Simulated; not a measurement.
## Quick settings and what they miss: In3Pt2 (P1, 5 atoms in the cell)

Self-consistent single point.

```
In3Pt2
1.0
    4.57226     0.00000     0.00000
   -2.28613     3.95969     0.00000
    0.00000     0.00000     5.57638
In Pt
3 2
Direct
  0.97260   0.98714   0.01963
  0.68339   0.36173   0.33839
  0.32473   0.67806   0.63253
  0.68966   0.33027   0.82792
  0.32961   0.64280   0.18152
```

Method: LDA (PW92), default PAW files made with PBE (plane waves).

Base settings: basis.ecutwfc = 420 eV; kpoints.mp_grid.grid = 7 7 5; kpoints.mp_grid.shift = 0.5 0.5 0.5; hamiltonian.xc = lda; hamiltonian.pseudopotentials = {kind: paw} (the program's default PAW files); scf.occupations.method = gaussian; scf.occupations.width = 0.1 eV.

Tight run (finer mesh or higher cutoff; not a proven limit): basis.ecutwfc: 420 eV → 590 eV; kpoints.mp_grid.grid: 7 7 5 → 10 10 7; scf.convergence.dr2_threshold: default (1e-07 eV) → 1e-09 eV. It gave Fermi level (on the code's own zero) 14.70 eV; pressure -2.59 GPa; largest force (vector length) 1.807 eV/Å.

Quick runs, as changes from the base:
- A: the base itself
- B: basis.ecutwfc: 420 eV → 250 eV; kpoints.mp_grid.grid: 7 7 5 → 1 1 1; scf.occupations.method: gaussian → fermi_dirac; scf.occupations.width: 0.1 eV → 0.136 eV; scf.convergence.dr2_threshold: default (1e-07 eV) → 0.001 eV
- C: basis.ecutwfc: 420 eV → 210 eV; kpoints.mp_grid.grid: 7 7 5 → 2 2 2; scf.occupations.width: 0.1 eV → 0.272 eV
- D: basis.ecutwfc: 420 eV → 250 eV; kpoints.mp_grid.grid: 7 7 5 → 6 6 6
- E: basis.ecutwfc: 420 eV → 210 eV; kpoints.mp_grid.grid: 7 7 5 → 8 8 8; hamiltonian.xc: lda → pbesol; scf.occupations.width: 0.1 eV → 0.2 eV [PBEsol]
- F: basis.ecutwfc: 420 eV → 335 eV; kpoints.mp_grid.grid: 7 7 5 → 2 2 2; hamiltonian.xc: lda → pbesol; scf.convergence.dr2_threshold: default (1e-07 eV) → 0.0001 eV [PBEsol]

Energies are extrapolated to zero smearing width, which holds to low order in the width alone.

Dashes: time of B, C, D, F, under 30 s; energy of E, F, another energy zero.

† marks runs with another functional, U, potentials or spin treatment: their distance from the tight run is not a convergence error alone.

The count of work is k-points × plane waves × bands × iterations; it is no time. Core times come from one kind of shared machine and are given to one figure; runs under 30 s give none.

Pressures in the table are the program's without its Pulay estimate, at a fixed set of plane waves; the tight run's value above holds the estimate.

The starting cell comes from a database of computed structures (which also holds hypothetical and non-ambient phases and stackings), without a prior relaxation at this level. Its atoms were displaced at random from the sites of space group no. 164. Spin polarisation is off. In the base run, forces exceed 1 eV/Å.

```csv
run,energy less tight (meV/atom),pressure less tight (GPa),largest miss in a force vector (eV/Å),count of work / tight,core time / tight (rough)
A,0.4,-0.09,0.058,0.19,0.2
B,315.5,-63.43,1.863,0.00073,–
C,6280.3,-265.57,1.195,0.0026,–
D,1204.3,-68.52,0.157,0.077,–
E†,–,-261.63,0.781,0.17,0.2
F†,–,3.50,0.210,0.0037,–
```

Among the runs at the tight run's level, the energy misses run from 0.4 to 6280.3 meV/atom.

Keys are those of the program.
